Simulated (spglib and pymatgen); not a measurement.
## TbTlPd in P-62m

Space group P-62m (No. 189); a = b = 7.8072 Å, c = 3.7855 Å, α = β = 90.00°, γ = 120.00°

```json
[
 {"atom": "Tb", "site": "3g", "symmetry": "m2m", "x": "0.4016", "y": "0.4016", "z": "0.5000"},
 {"atom": "Tl", "site": "3f", "symmetry": "m2m", "x": "0.0000", "y": "0.2681", "z": "0.0000"},
 {"atom": "Pd", "site": "1b", "symmetry": "-62m", "x": "0.0000", "y": "0.0000", "z": "0.5000"},
 {"atom": "Pd", "site": "2c", "symmetry": "-6..", "x": "0.3333", "y": "0.6667", "z": "0.0000"}
]
```

Describe the stacking of atomic layers parallel to (101) and the surface mesh of an ideal cut.

Surface mesh 7.807 Å × 8.677 Å, angle 116.7°, area 60.50 Å². The stacking repeats (up to a lateral shift) every 3.303 Å. Layers (atoms within 0.1 Å grouped), per mesh:

| layer | height (Å) | atoms | gap to next (Å) |
|---|---|---|---|
| 1 | 0.00 | Tb | 0.32 |
| 2 | 0.32 | Tl | 0.32 |
| 3 | 0.65 | Tb | 0.56 |
| 4 | 1.21 | Tl | 0.22 |
| 5 | 1.43 | Pd | 0.55 |
| 6 | 1.98 | Tb Pd | 0.55 |
| 7 | 2.53 | Pd | 0.22 |
| 8 | 2.74 | Tl | 0.56 |

The structure is the DFT-relaxed one (GGA, GGA+U or r2SCAN) of Materials Project entry mp-30837. By spglib and pymatgen, symprec 0.01 Å.
